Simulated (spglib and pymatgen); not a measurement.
## Tb6FeBi2: one structure

Space group P-62m (No. 189); a = b = 8.3968 Å, c = 4.1669 Å, α = β = 90.00°, γ = 120.00°

| atom | site | symmetry | x | y | z |
|---|---|---|---|---|---|
| Tb | 3f | m2m | 0.2298 | 0.2298 | 0.0000 |
| Tb | 3g | m2m | 0.6068 | 0.6068 | 0.5000 |
| Fe | 1b | -62m | 0.0000 | 0.0000 | 0.5000 |
| Bi | 2c | -6.. | 0.3333 | 0.6667 | 0.0000 |

### Question
List the spots of the zero-order Laue zone for the beam along [011].

### Answer
one of each Friedel pair, out to 0.68 1/Å (kinematic intensities, thin crystal, no double diffraction; above 0.5 % of the strongest):

| hkl | g (1/Å) | d (Å) | I (%) |
|---|---|---|---|
| 100 | 0.138 | 7.272 | 0.7 |
| 2 -1 1 | 0.338 | 2.958 | 100 |
| 1 1 -1 | 0.338 | 2.958 | 100 |
| 300 | 0.413 | 2.424 | 87 |
| 3 -1 1 | 0.436 | 2.294 | 28 |
| 2 1 -1 | 0.436 | 2.294 | 28 |
| 1 -2 2 | 0.536 | 1.866 | 2.0 |
| 400 | 0.550 | 1.818 | 3.8 |
| 4 -1 1 | 0.551 | 1.815 | 14 |
| 3 1 -1 | 0.551 | 1.815 | 14 |
| 3 -2 2 | 0.602 | 1.660 | 29 |
| 1 2 -2 | 0.602 | 1.660 | 29 |
| 5 -1 1 | 0.674 | 1.483 | 25 |
| 4 1 -1 | 0.674 | 1.483 | 25 |
| 4 -2 2 | 0.676 | 1.479 | 12 |
| 2 2 -2 | 0.676 | 1.479 | 12 |

The structure is the DFT-relaxed one (GGA, GGA+U or r2SCAN) of Materials Project entry mp-22972. Analysis: spglib and pymatgen, 0.01 Å.
